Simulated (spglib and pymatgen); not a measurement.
# Tm$_{3}$Ga$_{8}$Ag$_{3}$: a form to analyse

```yaml
crystal:
  lattice:
    - [-2.18005, 4.77188, 6.38262]
    - [2.18005, -4.77188, 6.38262]
    - [2.18005, 4.77188, -6.38262]
  atoms:
    - { symbol: Tm, position: [0.50000, 0.50000, 0.00000] }
    - { symbol: Tm, position: [0.79582, 0.79582, 0.00000] }
    - { symbol: Tm, position: [0.20418, 0.20418, 0.00000] }
    - { symbol: Ga, position: [0.92292, 0.64198, 0.28094] }
    - { symbol: Ga, position: [0.07708, 0.35802, 0.71906] }
    - { symbol: Ga, position: [0.36104, 0.64198, 0.71906] }
    - { symbol: Ga, position: [0.63896, 0.35802, 0.28094] }
    - { symbol: Ga, position: [0.21239, 0.84279, 0.36960] }
    - { symbol: Ga, position: [0.78761, 0.15721, 0.63040] }
    - { symbol: Ga, position: [0.47319, 0.84279, 0.63040] }
    - { symbol: Ga, position: [0.52681, 0.15721, 0.36960] }
    - { symbol: Ag, position: [0.00000, 0.50000, 0.50000] }
    - { symbol: Ag, position: [0.18779, 0.00000, 0.18779] }
    - { symbol: Ag, position: [0.81221, 0.00000, 0.81221] }
```

Task: Convert this structure to an XYZ file.

Result: 
```xyz
14
Lattice="-2.1801 4.7719 6.3826 2.1801 -4.7719 6.3826 2.1801 4.7719 -6.3826" Properties=species:S:1:pos:R:3 pbc="T T T"
Tm     0.0000     0.0000     6.3826
Tm     0.0000     0.0000    10.1588
Tm     0.0000     0.0000     2.6064
Ga     0.0000     2.6812     8.1950
Ga     2.1801     2.0907    -1.8124
Ga     2.1801     2.0907     1.8124
Ga     0.0000     2.6812     4.5702
Ga     2.1801    -1.2445     4.3758
Ga     0.0000     6.0164     2.0068
Ga     2.1800     1.2445     4.3758
Ga     0.0000     3.5274     2.0068
Ag     2.1801     0.0000     0.0000
Ag     0.0000     1.7922     0.0000
Ag     0.0000     7.7515     0.0000
```

Structure: Materials Project mp-1103847, relaxed with DFT. Analysis: spglib and pymatgen, 0.01 Å.
